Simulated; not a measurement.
Input and output of a self-consistent single point for B6As (P1, 14 atoms in the cell) (unnamed code).

Method: HSE06, default PAW files made with PBE (plane waves; the unnamed code).

```xyz
14
Lattice="3.0684 1.7716 3.9649 -3.0684 1.7716 3.9649 0.0000 -3.5431 3.9649" Properties=species:S:1:pos:R:3 pbc="T T T"
B      0.0189    -1.0921     1.4155
B      0.0307     1.0949    10.3962
B      0.9870     0.5444     1.3880
B     -0.9712    -0.5876    10.4816
B     -0.9167     0.6160     1.4646
B      1.0022    -0.6007    10.4667
B      1.6460    -0.9652     7.6031
B     -1.6517     0.9955     4.3581
B      0.0036     1.9767     7.5645
B     -0.0668    -1.9602     4.3144
B     -1.6332    -0.9691     7.6134
B      1.6338     0.9702     4.3500
As    -0.0387    -0.0098     7.0785
As    -0.0440    -0.0130     4.7692
```

Reference input (self-consistent single point, DFT, HSE06, plane waves, default PAW files made with PBE): basis.ecutwfc = 420 eV; kpoints.mp_grid.grid = 3 3 3; hamiltonian.xc = hse06; hamiltonian.pseudopotentials = {kind: paw} (the program's default PAW files); scf.occupations.method = fixed. This run's input differs from it in these lines:

Input for the unnamed code:
```diff
@@ -22,3 +22,3 @@
 basis:
-  ecutwfc: 420.0
+  ecutwfc: 335.0
 kpoints:
```

The program printed (abridged):

```
   [... inner SCF lines left out ...]
SCF 1 stopped early in 4 iterations: F = -11584.670300 eV  dr2 = 8.65e-5
Functional: x = pbe(κ = 0.804, μ = 0.2195149727645171) + 0.25 (exact − pbe) at short range (hse, ω = 0.20786987370883472 Å⁻¹), c = pbe(β = 0.06672455060314922); HSE06 as pw.x's `hse` composes it (authors' and Libxc's form: `xc: wpbeh`)
Exchange kernel: α = 0.2500, screened, ω = 0.2079 Å⁻¹, Wigner–Seitz truncation, v(0) = 1032.8856 eV·Å³, q-mesh 3×3×3, nearest image of the exchange supercell L = 15.95 Å, pair-density grid 24×24×24, without the augmentation charges, whose exchange [...]
SCF 2 stopped early in 8 iterations: F = -11588.726392 eV  dr2 = 5.70e-7
hybrid outer 1: dexx = +1.452e-2 eV, tail = 1.51e-4 eV
Exchange kernel: α = 0.2500, screened, ω = 0.2079 Å⁻¹, Wigner–Seitz truncation, v(0) = 1032.8856 eV·Å³, q-mesh 3×3×3, nearest image of the exchange supercell L = 15.95 Å, pair-density grid 24×24×24, without the augmentation charges, whose exchange [...]
SCF 3 converged in 6 iterations: F = -11588.726851 eV  dr2 = 1.12e-9
hybrid outer 2: dexx = +7.875e-7 eV, tail = 3.28e-8 eV, Δε = 1.84e-3 eV (about 5.85e-5 eV left of the loop's levels), ΔF = 3.13e-3 eV/Å (tail 4.73e-4)
hybrid SCF converged: 2 outer / 14 inner (+4 warm-up), last move |dexx| = 7.87e-7 eV, tail = 3.28e-8 eV
Stability not checked (fock_operator)
Free energy (F): -11588.726852 eV
Frozen-core exchange: fock
Internal energy: -11588.726852 eV  (E = F + TS)
E sigma→0 (E₀):  -11588.726852 eV
Fermi energy:    8.060281 eV
--- Forces (eV/Å), atoms counted from 1 ---
  atom   1  B     -0.31074177     0.31888743    -0.72880649
  atom   2  B     -0.41935167    -0.95321420     2.20816663
  atom   3  B     -0.75658547     0.47469321     0.50495555
  atom   4  B      0.44003825     1.01074327     0.34567099
   [... lines left out ...]
  atom  14  As     0.84485556    -0.39993363    -0.57909858
--- Stress (GPa, compression-positive) ---
       -2.738508       0.715649      -0.717916
        0.715651      -0.826679      -1.641883
       -0.717915      -1.641880      -1.320747
  P = ⅓ Tr σ = -1.6286 GPa (-16.286 kbar)
  The stress holds the Pulay correction. Without it, at fixed plane waves, as pw.x and ABINIT print it: P = -3.8593 GPa
```

The run converged, with 18 iterations in all over 3 SCF loops. Against the reference run the free energy rises by 18.5 meV/atom, the pressure goes from -1.78 to -1.63 GPa, the largest force goes from 2.539 to 2.503 eV/Å and the gap on the mesh hardly changes (3.926 to 3.922 eV).

The starting cell comes from a database of computed structures (which also holds hypothetical and non-ambient phases and stackings), without a prior relaxation at this level. Its atoms were displaced at random from the sites of space group no. 166. Forces in this geometry exceed 1 eV/Å. The unnamed code's pressure includes its estimate of the finite-basis (Pulay) stress. Without the estimate this run gives -3.86 GPa. The cutoff lies below the one recommended for these files.

Cost on one core of a shared machine: roughly 2 min.
